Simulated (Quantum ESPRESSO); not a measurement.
```
CELL_PARAMETERS angstrom
      5.38244     0.00000     0.00000
      0.00000     5.38244     0.00000
      0.00000     0.00000     5.38244
ATOMIC_POSITIONS crystal
  Ca 0.00000 0.50000 0.50000
  Ca 0.50000 0.00000 0.50000
  Ca 0.50000 0.50000 0.00000
  Sb 0.00000 0.00000 0.00000
  P  0.50000 0.50000 0.50000
```
Geometry: a computed entry of the Materials Project; it was not checked against measured cells. It is Ca3SbP in Pm-3m; whether this form has been observed was not checked. Stability against distortions was not tested.

With PBE (a modified build of Quantum ESPRESSO; gradients by PAW reconstruction on its ground state; JTH PAW datasets, 20 Ha):

```csv
quantity,PBE
Vzz Ca (a.u.),-0.837
```

Cores are frozen. Ca had no test against all-electron runs.

What does the LDA, on its own JTH datasets and the same geometry, give?


```tsv
quantity	LDA	LDA − PBE
Vzz Ca (a.u.)	-0.855	-0.018
```

As single numbers, gradients under 0.02 a.u. lie near what cutoff and mesh leave (some 0.003 a.u. in our sweeps).
